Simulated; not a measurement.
DFT, LDA, plane waves, the program's default PAW files: Li7Br3O2, long cell, atoms displaced (from the phase in space group 139, mp-28592) (Li14O4Br6), 24 atoms. Basis and mesh were picked for this test and aren't claimed converged.

```json
{
 "cell": "11.23, 11.23, 22.47 Å; 159.6, 159.6, 29°",
 "distance_to_the_nearest_atom": "1.88 to 2.78 Å",
 "task": "single point",
 "k mesh": "4×4×4",
 "hamiltonian.xc": "lda",
 "kind_of_files": "paw",
 "scf.occupations.method": "fermi_dirac",
 "scf.occupations.width": "0.05 eV",
 "scf.initial_density.chi_scale": "0.1",
 "output.forces": "true",
 "binding of workers (--pin)": "off",
 "k-point pools (--kpoint-pools)": "1",
 "memory maximum (--max-ram)": "8GiB",
 "accuracy": "medium (default)",
 "basis.precision": "auto (default)",
 "basis.xc_grid": "1 (default)",
 "scf.eigensolver.kind": "auto (default)",
 "scf.convergence.dr2_threshold": "3.45004e-07 (default)",
 "scf.lower_state_search": "light (default)",
 "k-points after symmetry": "36",
 "bands_at_the_start": "78",
 "electrons": "108",
 "plane waves at Γ": "6719",
 "cutoff (eV)": "420",
 "FFT grid": "40×80×40",
 "symmetry_operations": "1"
}
```

Settings of this run: scf.mixing.algorithm = anderson, scf.mixing.preconditioner = auto, scf.mixing.ndim = 1, scf.algorithm = auto; 4 threads.

```
iteration  dr2 (eV)     Hψ
---------  --------  -----
1            2.04e1  15862
2            3.65e0   5185
3            1.30e0   3990
4           4.55e-1   2758
5           1.87e-1   3463
6           7.47e-2   2240
7           3.15e-2   2173
8           1.30e-2   2176
9           5.51e-3   2196
10          2.31e-3   2204
11          9.85e-4   2344
12          4.17e-4   2243
13          1.79e-4   2301
14          7.63e-5   2677
15          3.29e-5   2180
16          1.41e-5   2300
17          6.09e-6   2173
18          2.62e-6   2177
19          1.14e-6   2177
20          4.91e-7   2173
21          2.13e-7   6396
```

It converged after 21 SCF iterations.

**Question.** Which change of one setting makes this cycle converge in far fewer steps?

**Answer.** One answer among several that fit: scf.mixing.ndim = not set (10 SCF iterations) or scf.mixing.ndim = 16 (10 SCF iterations) or scf.mixing.ndim = 4 (11 SCF iterations), all else kept. In that run the program took: scf.eigensolver.kind band_cg, --slots 4. The first change moves the result by: energy under 0.001 meV/atom, forces (largest component) 0.054 meV/Å. Counts are of single runs.

Keys are those of the program.
